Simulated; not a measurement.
**CdS3: relaxing a made-up structure**

Starting from a made-up structure for CdS3, the aim is the relaxed cell, its shortest contacts and, where a second run follows, its electronic structure.

Main program and level: unnamed code; DFT, PBEsol, plane-wave PAW, files of the set soft_1, scalar-relativistic, no spin, cell and ions relaxed at zero pressure; PAW set soft_1, in the first sound run; inputs show where later runs differ.

**1. The structure**

Symmetry: Pmm2, No. 25, orthorhombic system. Conventional cell: a = 4.338 Å, b = 4.867 Å, c = 3.862 Å, α = 90.00°, β = 90.00°, γ = 90.00°. Nearest to Cd lie 6 S at 2.58 to 3.03 Å. Nearest to S lie 2 S at 2.46 Å and 4 Cd at 2.78 to 3.03 Å. Nearest to S lie 2 S at 2.34 Å and 2 Cd at 2.58 Å. S has 4 S at 2.34 to 2.46 Å nearest. Farther neighbours and most contacts between anions are not listed.

**2. Relaxing cell and atoms**

The guess takes its coordinates from another compound and its volume from a rule, so the cell and any free coordinates are relaxed together.

Contents of input.yaml:

```yaml
crystal:
  lattice:
    - [4.338, 0.0, 0.0]
    - [0.0, 4.867, 0.0]
    - [0.0, 0.0, 3.862]
  atoms:
    - { symbol: Cd, position: [0.0, 0.5, 0.1086] }
    - { symbol: S, position: [0.5, 0.5, 0.6563] }
    - { symbol: S, position: [0.0, 0.0, 0.3307] }
    - { symbol: S, position: [0.5, 0.0, 0.5608] }
kpoints:
  mp_grid: { grid: [6, 6, 7] }
scf:
  occupations: { method: fermi_dirac, width: 0.05 }
hamiltonian:
  xc: pbesol
  pseudopotentials: { kind: paw, paw: { folder: soft_1 }, xc_functional: pbe }
relax:
  f_tol: 0.015
  max_steps: 70
  cell: {}
output:
  forces: true
  stress: true
```

Command:

```
> dft run input.yaml --threads 4 --pin off --max-ram 8192MiB --backend cpu --events-out ev --progress --plain --runs-dir out
```

Numbers of over 12 decimals in the logs are rounded to 6 here.

Log:

```text
Engine: dft, aarch64-unknown-linux-gnu
Pseudopotentials: kind: paw
Pseudopotential: Cd, paw, valence charge 20, recommended cutoff 420 eV (normal), soft_1/Cd.paw
Pseudopotential: S, paw, valence charge 6, recommended cutoff 420 eV (normal), soft_1/S.paw
Functional definition: PBEsol
  exchange = pbesol_x
  correlation = pbesol_c
Crystal: 4 atoms, lattice volume = 81.539 Å³
Basis set: ecut = 420 eV, 1587 PW (Γ), exchange–correlation on 60×72×54 points (8 copies of the dense FFT grid, shifted against one another)
Bands: 23, of which v1, the nominal top of the filled ones, is band 19 counted from 1 (18 counted from 0)
Symmetry: 4 space group operations
Space group: Pmm2 (ITA 25), of the structure as read, at distance tolerance 4.3e-5 Å
k-points: 64 of 252 (time reversal used)
Non-local potential: Cd, projectors of the file, l = 0: 3, l = 1: 2, l = 2: 2, l = 3: 1
Non-local potential: S, projectors of the file, l = 0: 2, l = 1: 2, l = 2: 1
PAW form: soft (Blöchl's): semilocal exchange-correlation on the pseudo side does not see the compensation charge
PAW frozen core: Cd, regenerated for the run's functional, and the local potential with it (the file was generated under x = pbe(κ = 0.804, μ = 0.219515), c = pbe(β = 0.066725))
PAW frozen core: S, regenerated for the run's functional, and the local potential with it (the file was generated under x = pbe(κ = 0.804, μ = 0.219515), c = pbe(β = 0.066725))
PAW one-centre angular grid: Cd, 590 points (default); XC on 64 Gauss nodes
PAW one-centre angular grid: S, 110 points (default); XC on 64 Gauss nodes
Initial density: superposition of atomic densities (chi_scale 0.1, normalization cell, long waves kept (reshape's long-wave potential 0.03 eV rms))
Initial wavefunctions: pseudopotential atomic-orbital guess
Functional: x = pbesol(κ = 0.804, μ = 0.123457), c = pbesol(β = 0.046)
SCF iter   1: F=—  HF=-10840.007638 eV  |F-HF|=—  |Δ(HF+E_count)|=         —  Δρ=4.79e-2  dr2=2.44e0  ethr=3.10e-3  ⟨swp⟩=6.5  Hψ=7350  notcnv=0
preconditioner: auto → Kerker (q_TF=auto, 2.402 Å⁻¹)  [metal: Δε(μ)=0.029 eV  Ē_g=10.500 eV  σ=0.050 eV  W_gap=0.14  n_scr=18 (ndim 8)  ℏωp=22.5 eV  f_vac=0.000  D(μ)=0.86/eV (n_scr^D=2)]
SCF iter   2: F=—  HF=-10839.418036 eV  |F-HF|=—  |Δ(HF+E_count)|=   5.90e-1  Δρ=2.14e-2  dr2=5.73e-1  ethr=3.10e-3  ⟨swp⟩=2.5  Hψ=3044  notcnv=0  defer=1
SCF iter   3: F=—  HF=-10839.264539 eV  |F-HF|=—  |Δ(HF+E_count)|=   1.53e-1  Δρ=6.75e-3  dr2=8.48e-2  ethr=1.51e-3  ⟨swp⟩=3.1  Hψ=2549  notcnv=0  defer=1
SCF iter   4: F=—  HF=-10839.238585 eV  |F-HF|=—  |Δ(HF+E_count)|=   2.60e-2  Δρ=2.24e-3  dr2=9.77e-3  ethr=2.23e-4  ⟨swp⟩=3.6  Hψ=3036  notcnv=0
SCF iter   5: F=—  HF=-10839.235706 eV  |F-HF|=—  |Δ(HF+E_count)|=   2.88e-3  Δρ=8.68e-4  dr2=1.18e-3  ethr=2.57e-5  ⟨swp⟩=2.6  Hψ=2468  notcnv=0
SCF iter   6: F=—  HF=-10839.235505 eV  |F-HF|=—  |Δ(HF+E_count)|=   2.01e-4  Δρ=2.76e-4  dr2=1.26e-4  ethr=3.09e-6  ⟨swp⟩=2.4  Hψ=2454  notcnv=0
SCF iter   7: F=—  HF=-10839.235513 eV  |F-HF|=—  |Δ(HF+E_count)|=   7.58e-6  Δρ=8.76e-5  dr2=1.08e-5  ethr=3.32e-7  ⟨swp⟩=2.1  Hψ=2177  notcnv=0
SCF iter   8: F=—  HF=-10839.235573 eV  |F-HF|=—  |Δ(HF+E_count)|=   5.98e-5  Δρ=2.17e-5  dr2=4.95e-7  ethr=2.85e-8  ⟨swp⟩=2.1  Hψ=2355  notcnv=0
SCF iter   9: F=-10839.235573 eV  HF=-10839.235573 eV  |F-HF|=1.96e-9  |Δ(HF+E_count)|=   1.15e-7  Δρ=6.32e-6  dr2=3.98e-8  ethr=2.63e-10  ⟨swp⟩=5.7  Hψ=5988  notcnv=0
SCF 1 converged in 9 iterations: F = -10839.235573 eV  dr2 = 3.98e-8
  greatest PAW one-centre occupation: 1.000 electrons in one spin orbital (limit 2), on the Cd atom at site 0 (counted from 0), in its partial waves of l = 0
relax step   1: F+E_penalty+E_count = -10839.23557266 eV  Δ(F+E_penalty+E_count) = +0.000e0 eV  max|allowed force component| = 9.138e-1 eV/Å  Δτ_max = 0.0000 Å  P = -3.827 GPa  Ω = 81.539 Å³  (9 SCF iters, dr2 threshold 1.00e-7 eV, accepted)
Crystal: 4 atoms, lattice volume = 76.395 Å³
Basis set: ecut = 420 eV, 1515 PW (Γ), exchange–correlation on 60×72×54 points (8 copies of the dense FFT grid, shifted against one another)
Initial density: handed on by an earlier stage of this run
Initial wavefunctions: those handed on with the density
iter 1 solved again at ethr=8.51e-5 eV; its pass at ethr=3.10e-3 eV (dr2=3.23e-2 eV) is discarded
SCF iter   1: F=—  HF=-10839.374780 eV  |F-HF|=—  |Δ(HF+E_count)|=         —  Δρ=7.84e-3  dr2=3.38e-2  ethr=8.51e-5  ⟨swp⟩=2.0  Hψ=9291  notcnv=0
preconditioner: auto → Resta (q_TF=auto, 2.429 Å⁻¹)  ε∞=6.3  [insulator: Δε(μ)=0.206 eV  Ē_g=10.154 eV  σ=0.050 eV  W_gap=0.75  n_scr=18 (ndim 8)  ℏωp=23.3 eV  f_vac=0.000  D(μ)=0.05/eV (n_scr^D=0)  ε∞_Penn≈6.3]
SCF iter   2: F=—  HF=-10839.365485 eV  |F-HF|=—  |Δ(HF+E_count)|=   9.29e-3  Δρ=3.93e-3  dr2=7.23e-3  ethr=8.51e-5  ⟨swp⟩=2.1  Hψ=2431  notcnv=0
SCF iter   3: F=—  HF=-10839.363629 eV  |F-HF|=—  |Δ(HF+E_count)|=   1.86e-3  Δρ=6.30e-4  dr2=2.65e-4  ethr=1.90e-5  ⟨swp⟩=2.1  Hψ=2227  notcnv=0
SCF iter   4: F=—  HF=-10839.363632 eV  |F-HF|=—  |Δ(HF+E_count)|=   2.98e-6  Δρ=2.53e-4  dr2=3.89e-5  ethr=6.97e-7  ⟨swp⟩=2.0  Hψ=2528  notcnv=0
SCF iter   5: F=—  HF=-10839.363628 eV  |F-HF|=—  |Δ(HF+E_count)|=   4.23e-6  Δρ=5.34e-5  dr2=2.72e-6  ethr=1.02e-7  ⟨swp⟩=2.2  Hψ=2435  notcnv=0
SCF iter   6: F=-10839.363628 eV  HF=-10839.363628 eV  |F-HF|=3.64e-8  |Δ(HF+E_count)|=   6.50e-7  Δρ=1.50e-5  dr2=1.82e-7  ethr=1.05e-9  ⟨swp⟩=5.9  Hψ=6219  notcnv=0
SCF 2 converged in 6 iterations: F = -10839.363628 eV  dr2 = 1.82e-7
relax step   2: F+E_penalty+E_count = -10839.36362818 eV  Δ(F+E_penalty+E_count) = -1.281e-1 eV  max|allowed force component| = 2.109e-1 eV/Å  Δτ_max = 0.0966 Å  P = -0.879 GPa  Ω = 76.395 Å³  energy of the carried Pulay correction = +9.020e-4 eV  (6 SCF iters, dr2 threshold 4.00e-7 eV, accepted)
Crystal: 4 atoms, lattice volume = 76.129 Å³
Basis set: ecut = 420 eV, 1513 PW (Γ), exchange–correlation on 60×72×54 points (8 copies of the dense FFT grid, shifted against one another)
iter 1 solved again at ethr=3.47e-5 eV; its pass at ethr=3.10e-3 eV (dr2=1.32e-2 eV) is discarded
SCF iter   1: F=—  HF=-10839.398879 eV  |F-HF|=—  |Δ(HF+E_count)|=         —  Δρ=4.98e-3  dr2=1.33e-2  ethr=3.47e-5  ⟨swp⟩=2.1  Hψ=9239  notcnv=0
preconditioner: auto → Resta (q_TF=auto, 2.430 Å⁻¹)  ε∞=6.2  [insulator: Δε(μ)=0.393 eV  Ē_g=10.223 eV  σ=0.050 eV  W_gap=0.96  n_scr=18 (ndim 8)  ℏωp=23.3 eV  f_vac=0.000  D(μ)=0.01/eV (n_scr^D=0)  ε∞_Penn≈6.2]
SCF iter   2: F=—  HF=-10839.395160 eV  |F-HF|=—  |Δ(HF+E_count)|=   3.72e-3  Δρ=2.46e-3  dr2=2.87e-3  ethr=3.47e-5  ⟨swp⟩=2.0  Hψ=1888  notcnv=0
SCF iter   3: F=—  HF=-10839.394568 eV  |F-HF|=—  |Δ(HF+E_count)|=   5.92e-4  Δρ=3.86e-4  dr2=6.83e-5  ethr=7.55e-6  ⟨swp⟩=2.3  Hψ=2330  notcnv=0
SCF iter   4: F=—  HF=-10839.394591 eV  |F-HF|=—  |Δ(HF+E_count)|=   2.28e-5  Δρ=1.08e-4  dr2=8.51e-6  ethr=1.80e-7  ⟨swp⟩=2.2  Hψ=2600  notcnv=0
SCF iter   5: F=—  HF=-10839.394590 eV  |F-HF|=—  |Δ(HF+E_count)|=   1.02e-6  Δρ=3.98e-5  dr2=1.39e-6  ethr=2.24e-8  ⟨swp⟩=2.1  Hψ=2573  notcnv=0
SCF iter   6: F=-10839.394590 eV  HF=-10839.394590 eV  |F-HF|=3.34e-8  |Δ(HF+E_count)|=   2.04e-7  Δρ=1.37e-5  dr2=1.35e-7  ethr=1.05e-9  ⟨swp⟩=5.4  Hψ=5976  notcnv=0
SCF 3 converged in 6 iterations: F = -10839.394590 eV  dr2 = 1.35e-7
relax step   3: F+E_penalty+E_count = -10839.39459000 eV  Δ(F+E_penalty+E_count) = -3.096e-2 eV  max|allowed force component| = 7.315e-2 eV/Å  Δτ_max = 0.0635 Å  P = +0.351 GPa  Ω = 76.129 Å³  energy of the carried Pulay correction = +9.503e-4 eV  (6 SCF iters, dr2 threshold 4.00e-7 eV, accepted)
Crystal: 4 atoms, lattice volume = 76.593 Å³
iter 1 solved again at ethr=1.59e-6 eV; its pass at ethr=3.10e-3 eV (dr2=6.03e-4 eV) is discarded
SCF iter   1: F=—  HF=-10839.396497 eV  |F-HF|=—  |Δ(HF+E_count)|=         —  Δρ=1.03e-3  dr2=6.20e-4  ethr=1.59e-6  ⟨swp⟩=3.3  Hψ=8814  notcnv=0
preconditioner: auto → Resta (q_TF=auto, 2.427 Å⁻¹)  ε∞=6.2  [insulator: Δε(μ)=0.388 eV  Ē_g=10.193 eV  σ=0.050 eV  W_gap=0.95  n_scr=18 (ndim 8)  ℏωp=23.2 eV  f_vac=0.000  D(μ)=0.01/eV (n_scr^D=0)  ε∞_Penn≈6.2]
SCF iter   2: F=—  HF=-10839.396333 eV  |F-HF|=—  |Δ(HF+E_count)|=   1.65e-4  Δρ=5.17e-4  dr2=1.37e-4  ethr=1.59e-6  ⟨swp⟩=2.1  Hψ=1821  notcnv=0
SCF iter   3: F=—  HF=-10839.396320 eV  |F-HF|=—  |Δ(HF+E_count)|=   1.29e-5  Δρ=7.53e-5  dr2=3.58e-6  ethr=3.61e-7  ⟨swp⟩=2.2  Hψ=2272  notcnv=0
SCF iter   4: F=—  HF=-10839.396320 eV  |F-HF|=—  |Δ(HF+E_count)|=   6.97e-8  Δρ=2.66e-5  dr2=4.74e-7  ethr=1.05e-9  ⟨swp⟩=5.9  Hψ=6503  notcnv=0
SCF iter   5: F=-10839.396320 eV  HF=-10839.396320 eV  |F-HF|=1.52e-8  |Δ(HF+E_count)|=   8.91e-8  Δρ=7.74e-6  dr2=5.98e-8  ethr=1.05e-9  ⟨swp⟩=4.9  Hψ=5292  notcnv=0
SCF 4 converged in 5 iterations: F = -10839.396320 eV  dr2 = 5.98e-8
relax step   4: F+E_penalty+E_count = -10839.39631994 eV  Δ(F+E_penalty+E_count) = -1.730e-3 eV  max|allowed force component| = 2.557e-2 eV/Å  Δτ_max = 0.0128 Å  P = +0.026 GPa  Ω = 76.593 Å³  energy of the carried Pulay correction = +8.662e-4 eV  (5 SCF iters, dr2 threshold 4.00e-7 eV, accepted)
Crystal: 4 atoms, lattice volume = 76.628 Å³
iter 1 solved again at ethr=2.62e-7 eV; its pass at ethr=3.10e-3 eV (dr2=9.97e-5 eV) is discarded
SCF iter   1: F=—  HF=-10839.396450 eV  |F-HF|=—  |Δ(HF+E_count)|=         —  Δρ=4.54e-4  dr2=1.11e-4  ethr=2.62e-7  ⟨swp⟩=3.1  Hψ=8476  notcnv=0
preconditioner: auto → Resta (q_TF=auto, 2.427 Å⁻¹)  ε∞=6.2  [insulator: Δε(μ)=0.385 eV  Ē_g=10.193 eV  σ=0.050 eV  W_gap=0.95  n_scr=18 (ndim 8)  ℏωp=23.2 eV  f_vac=0.000  D(μ)=0.01/eV (n_scr^D=0)  ε∞_Penn≈6.2]
SCF iter   2: F=—  HF=-10839.396429 eV  |F-HF|=—  |Δ(HF+E_count)|=   2.11e-5  Δρ=2.27e-4  dr2=2.50e-5  ethr=2.62e-7  ⟨swp⟩=2.0  Hψ=1768  notcnv=0
SCF iter   3: F=—  HF=-10839.396429 eV  |F-HF|=—  |Δ(HF+E_count)|=   6.98e-7  Δρ=3.13e-5  dr2=5.71e-7  ethr=6.58e-8  ⟨swp⟩=2.3  Hψ=2336  notcnv=0
SCF iter   4: F=—  HF=-10839.396429 eV  |F-HF|=—  |Δ(HF+E_count)|=   5.75e-9  Δρ=1.06e-5  dr2=7.54e-8  ethr=1.50e-9  ⟨swp⟩=2.3  Hψ=2683  notcnv=0
SCF iter   5: F=-10839.396429 eV  HF=-10839.396429 eV  |F-HF|=3.41e-9  |Δ(HF+E_count)|=   1.76e-8  Δρ=3.43e-6  dr2=9.16e-9  ethr=1.08e-10  ⟨swp⟩=5.0  Hψ=5755  notcnv=0
SCF 5 converged in 5 iterations: F = -10839.396429 eV  dr2 = 9.16e-9
relax step   5: F+E_penalty+E_count = -10839.39642927 eV  Δ(F+E_penalty+E_count) = -1.093e-4 eV  max|allowed force component| = 5.485e-3 eV/Å  Δτ_max = 0.0063 Å  P = +0.036 GPa  Ω = 76.628 Å³  energy of the carried Pulay correction = +8.598e-4 eV  (5 SCF iters, dr2 threshold 4.09e-8 eV, accepted)
Basis set: ecut = 420 eV, 1513 PW (Γ), exchange–correlation on 60×64×54 points (8 copies of the dense FFT grid, shifted against one another)
Initial wavefunctions: pseudopotential atomic-orbital guess (no wavefunctions were taken with the density)
iter 1 solved again at ethr=4.68e-7 eV; its pass at ethr=3.10e-3 eV (dr2=1.78e-4 eV) is discarded
SCF iter   1: F=—  HF=-10839.395470 eV  |F-HF|=—  |Δ(HF+E_count)|=         —  Δρ=7.11e-5  dr2=5.65e-7  ethr=4.68e-7  ⟨swp⟩=3.9  Hψ=12298  notcnv=0
preconditioner: auto → Resta (q_TF=auto, 2.427 Å⁻¹)  ε∞=6.2  [insulator: Δε(μ)=0.383 eV  Ē_g=10.194 eV  σ=0.050 eV  W_gap=0.95  n_scr=18 (ndim 8)  ℏωp=23.2 eV  f_vac=0.000  D(μ)=0.01/eV (n_scr^D=0)  ε∞_Penn≈6.2]
SCF iter   2: F=—  HF=-10839.395569 eV  |F-HF|=—  |Δ(HF+E_count)|=   9.87e-5  Δρ=3.50e-5  dr2=1.78e-7  ethr=1.49e-9  ⟨swp⟩=3.0  Hψ=2981  notcnv=0
SCF iter   3: F=—  HF=-10839.395569 eV  |F-HF|=—  |Δ(HF+E_count)|=   2.60e-7  Δρ=1.04e-5  dr2=1.48e-8  ethr=4.69e-10  ⟨swp⟩=2.4  Hψ=2109  notcnv=0
SCF iter   4: F=—  HF=-10839.395569 eV  |F-HF|=—  |Δ(HF+E_count)|=   1.97e-8  Δρ=5.58e-7  dr2=3.10e-10  ethr=3.91e-11  ⟨swp⟩=2.0  Hψ=2457  notcnv=0
SCF iter   5: F=-10839.395569 eV  HF=-10839.395569 eV  |F-HF|=1.64e-11  |Δ(HF+E_count)|=  1.49e-10  Δρ=1.88e-7  dr2=3.49e-11  ethr=1.00e-12  ⟨swp⟩=6.0  Hψ=6532  notcnv=0
SCF 6 converged in 5 iterations: F = -10839.395569 eV  dr2 = 3.49e-11
relax step   6: F+E_penalty+E_count = -10839.39556903 eV  Δ(F+E_penalty+E_count) = +8.602e-4 eV  max|allowed force component| = 5.272e-3 eV/Å  Δτ_max = 0.0000 Å  P = +0.035 GPa  Ω = 76.628 Å³  stress off target by 4.99e-2 GPa  SCF on the basis re-selected at this cell (its energy is not comparable with the rows above)  (5 SCF iters)
basis re-selected at this cell: Δ(F+E_penalty+E_count) = +8.602e-4 eV, ΔP = -0.001 GPa vs the last step (what re-selecting the basis moved, of the pressure what is left beyond the Pulay correction that the steps carried, after the strain that the cell walked since its last selection, with what the two solves' SCF thresholds leave and, on support functions, any second-order correction that the steps lacked; it is no measure of the basis error at this ecutwfc). The dense FFT grid was sized anew with the basis: this SCF ran on 30×32×27 points, the steps before it on 30×36×27, so part of this shift can come from that change (see relax.cell in the input reference). [rest of the remark cut]
SCF converged after 5 iterations
Free energy (F): -10839.395569 eV
Harris-Foulkes:  -10839.395569 eV  (|F-HF|=1.64e-11)
Internal energy: -10839.395414 eV  (E = F + TS)
E sigma→0 (E₀):  -10839.395492 eV
Entropy (-TS):   -0.000155 eV (-0.039 meV/atom)
Fermi energy:    9.129144 eV
--- Per-component energies (eV) ---
  E_band       = -451.783549
  E_kinetic    = 754.521770
  E_local      = -4173.239129  (includes V_loc(G=0)·N_el)
  E_nonlocal   = 229.317997
  E_hartree    = 1883.124845
  E_xc         = -418.370728
  E_vxc        = -442.022601  (∫ρ·V_xc dr)
  E_paw        = -5806.911284  (= ΣΔE_a)
  E_vpaw       = -586.611495  (= ΣTr[D̂ρ^β])
  E_aug_tail   = 0.000322  (compensation charges beyond the density's cutoff)
  E_ewald      = -3308.367017
  E_core_change = 0.527809  (= ΣΔE_core)
  E_smearing   = -0.000155  (= −TS)
  E_closure    = -0.000000  (closes the sum)
  Σ components = -10839.395569   (vs F -10839.395569, Δ=0.00e0)
--- Forces (eV/Å), atoms counted from 1 ---
  atom   1  Cd    -0.00000000    -0.00000000     0.00177935
  atom   2  S     -0.00000000    -0.00000000    -0.00522729
  atom   3  S      0.00000000     0.00000000     0.00527205
  atom   4  S     -0.00000000     0.00000000    -0.00182404
  max |Σ_I F_I| component: 6.61e-8 eV/Å
--- Stress (GPa, compression-positive) ---
        0.049935      -0.000000      -0.000000
       -0.000000       0.034271      -0.000000
       -0.000000      -0.000000       0.020684
  P = ⅓ Tr σ = 0.0350 GPa (0.350 kbar)
--- Relaxed structure (5 steps of the walk, 5 accepted, 1 SCFs on fresh bases) ---
  F+E_penalty+E_count = -10839.39556903 eV   max|allowed force component| = 5.272e-3 eV/Å   (the final SCF, on the basis selected at the relaxed cell)
  cell:  # Å, volume = 76.6282 Å³
    - [4.256798, 0, -3.0703568973903614e-17]
    - [0, 4.774704, 0]
    - [-2.7334528210515376e-17, 0, 3.770153]
  atoms:
    - { symbol: Cd, position: [-6.5588614851937134e-18, 0.500000, 0.064361] }
    - { symbol: S, position: [0.5, 0.500000, 0.658270] }
    - { symbol: S, position: [5.235586260021527e-18, 0, 0.366014] }
    - { symbol: S, position: [0.5, 0, 0.567756] }
```

Elapsed: 16 s, on 4 threads of Arm Neoverse V1, shared host; peak memory 0.46 GiB.

Step by step:

```
step  energy less that of the first step (eV)  largest force component (eV/Å)  pressure (GPa)  volume (Å³)
   1                                   0.0000                          0.9138           -3.83        81.54
   2                                  -0.1281                          0.2109           -0.88        76.39
   3                                  -0.1590                          0.0731            0.35        76.13
   4                                  -0.1607                          0.0256            0.03        76.59
   5                                  -0.1609                          0.0055            0.04        76.63
  6*                                  -0.1600                          0.0053            0.03        76.63
```

Relaxation steps marked * repeat the geometry before them on a plane-wave basis chosen anew for their cell, so energy and pressure can jump there.

Forces are held to the 4 operations that the run works with; a distortion that breaks them can't arise in this run.

```
conventional cell, symmetrised  before  after  change
                         a (Å)   4.338  4.257  -1.9 %
                         b (Å)   4.867  4.775  -1.9 %
                         c (Å)   3.862  3.770  -2.4 %
              volume (Å³/atom)   20.38  19.16  -6.0 %
```

The atoms that moved most (Å, as changes of fractional coordinates times the final cell):

```
atom     dx     dy      dz  length
 Cd1  0.000  0.000  -0.167   0.167
  S3  0.000  0.000   0.133   0.133
  S4  0.000  0.000   0.026   0.026
  S2  0.000  0.000   0.007   0.007
```

Final coordinates:

```xyz
4
Lattice="4.2568 0.0000 0.0000 0.0000 4.7747 0.0000 0.0000 0.0000 3.7702" Properties=species:S:1:pos:R:3 pbc="T T T"
Cd    0.0000    2.3874    0.2427
S     2.1284    2.3874    2.4818
S     0.0000    0.0000    1.3799
S     2.1284    0.0000    2.1405
```

This step gave:

| Property | Result |
| --- | --- |
| free energy | -10839.3956 eV |
| energy at zero smearing | -10839.3955 eV |
| Fermi energy | 9.129 eV |
| electrons | 38 |
| symmetry operations | 4 |
| pressure | 0.03496 GPa |

The shortest distance of each pair, which need not be the same contact before and after:

```
 pair  guess (Å)  relaxed (Å)
  S–S      2.344        2.260
 Cd–S      2.580        2.622
Cd–Cd      3.862        3.770
```

The relaxation ends with a largest force component of 0.0053 eV/Å and a pressure of 0.03 GPa.

(Part 1 of 2 ends here.)

[Logs are printed without paths, hosts, clocks, repeated set-up lines and the standing remarks that a program may print on its own settings, such as how far it seeks lower states.]

[Hosts, paths, dates, database ids (printed as entryN), source tags and the programs' standing remarks are cut or masked in the printed files.]
